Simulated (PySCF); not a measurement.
Al(F)2(NMe2) (C2H6AlF2N), SMILES [F][Al]([F])[N](C)C. Atoms are numbered in the order given.

```xyz
12

Al     0.0000     0.0000    -0.7944
F      0.0000     1.4299    -1.6326
F      0.0000    -1.4299    -1.6326
N      0.0000     0.0000     0.9660
C      0.0000     1.2170     1.7573
C      0.0000    -1.2170     1.7573
H     -0.8912     1.2792     2.4129
H      0.8912     1.2792     2.4129
H      0.0000     2.1048     1.1064
H      0.8912    -1.2792     2.4129
H     -0.8912    -1.2792     2.4129
H      0.0000    -2.1048     1.1064
```

Coordinates come from a B3LYP-D3(BJ)/def2-SVP optimisation. The structure was generated by enumeration; whether it is a known compound was not checked. The values are those of a single conformer.

The numbers are results of PBE/pcSseg-1 run with PySCF, not measurements.

GIAO shieldings, no solvent; atoms alike by connectivity are averaged. δ = σ(ref) − σ: ¹⁹F against CFCl3 (σ = 133.6 ppm); ¹⁵N against NH3 (σ = 267.0 ppm); ¹³C against TMS (σ = 182.0 ppm); ¹H against TMS (σ = 31.49 ppm), references at their B3LYP-D3(BJ)/def2-TZVP geometries, non-relativistic.

| atoms | nucleus | count | δ (ppm) |
|---|---|---|---|
| F2, F3 | ¹⁹F | 2 | ? |
| N4 | ¹⁵N | 1 | 40.1 |
| C5, C6 | ¹³C | 2 | 44.5 |
| H7, H8, H9, H10, H11, H12 | ¹H | 6 | ? |

### Question
Complete the blanks. (The exact figures need the calculation; the answer reports its results.)

### Answer

- H7, H8, H9, H10, H11, H12, δ (ppm): 3.02
- F2, F3, δ (ppm): -232.4
